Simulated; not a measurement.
A self-consistent single point of the (100) slab of GaAs (cut from a parent of space group no. 216; 4 atoms in the cell) with the program.

Computed with PBE, PAW files (plane waves).

```xyz
4
Lattice="4.0266 0.0000 0.0000 -4.0266 4.0266 0.0000 0.0000 0.0000 16.3126" Properties=species:S:1:pos:R:3 pbc="T T T"
As     2.0133     0.0000     6.0000
As     0.0000     2.0133     8.8751
Ga     0.0000     0.0000    10.3126
Ga     2.0133     2.0133     7.4375
```

Reference input (self-consistent single point, DFT, PBE, plane waves, PAW files): basis.ecutwfc = 420 eV; kpoints.mp_grid.grid = 6 6 1; hamiltonian.xc = pbe; hamiltonian.pseudopotentials = {kind: paw} (the program's default PAW files); scf.occupations.method = gaussian; scf.occupations.width = 0.1 eV; efield.axis = 3; efield.dipole_correction = true. This run's input differs from it in these lines:

Input for the program:
```diff
@@ -22,3 +22,3 @@
 scf:
-  occupations: { method: gaussian, width: 0.1 }
+  occupations: { method: gaussian, width: 0.3 }
 output:
```

Output (repeated stretches shortened):

```
SCF iter   1: F=—  HF=-17277.518472 eV  |F-HF|=—  |Δ(HF+E_count)|=         —  Δρ=2.01e-2  dr2=4.21e0  ethr=3.10e-3  p=-0.000 e·Å  D=-1.61e-6 V/Å  ΔV_dip=0.00 eV  dr2_dipole=1.58e0  V_vac-E_F(+/−)=5.63/5.63 eV  ⟨swp⟩=5.8  Hψ=2217  notcnv=0
all-band conjugate gradients solve this SCF's bands
efield: sawtooth ramp at fractional position 0.9500 (placed from the atoms, in the widest stretch of the axis that holds none …
   [... lines left out ...]
WARN: efield: at this solve's end the planar-averaged density reaches 2.26e-5 e/Å³ inside the ramp window [0.8887, 0.1113] (bound 1e-5 e/Å³) …
SCF 1 converged in 10 iterations: F = -17276.997546 eV  dr2 = 6.14e-8
Free energy (F): -17276.997546 eV
Internal energy: -17276.893472 eV  (E = F + TS)
E sigma→0 (E₀):  -17276.945509 eV
Entropy (-TS):   -0.104074 eV (-26.019 meV/atom)
Fermi energy:    -0.530369 eV
Dipole field:    D = 0.073646 V/Å  (p = 0.107640 e·Å, saw-weighted, corrected)
Work function:   Φ+ = 4.3356 eV   Φ− = 5.5371 eV
Levels:          The Fermi level and band energies are counted from a zero that moves with the ramp; work functions are not
Vacuum region:   at the solve's end the planar-averaged density reaches 2.26e-5 e/Å³ inside the ramp window [0.8887, 0.1113] (bound 1e-5 e/Å³)
--- Forces (eV/Å), atoms counted from 1 ---
  atom   1  As     0.00000000     0.00000000     0.26108316
  atom   2  As     0.00000000     0.00000000     0.39720618
  atom   3  Ga     0.00000000     0.00000000     0.07317887
  atom   4  Ga     0.00000000     0.00000000    -0.73145826
```

The run converged in 10 iterations. Against the reference run the free energy falls by 12.7 meV/atom and the largest force goes from 0.786 to 0.731 eV/Å.

The starting cell comes from a database of computed structures (which also holds hypothetical and non-ambient phases and stackings), without a prior relaxation at this level. The slab is cut from that crystal, and its faces are unrelaxed. Its lattice was rescaled in the plane by a random factor within 2.5 % of one. Spin polarisation is off, though cut faces can carry moments; the slab shows no gap.
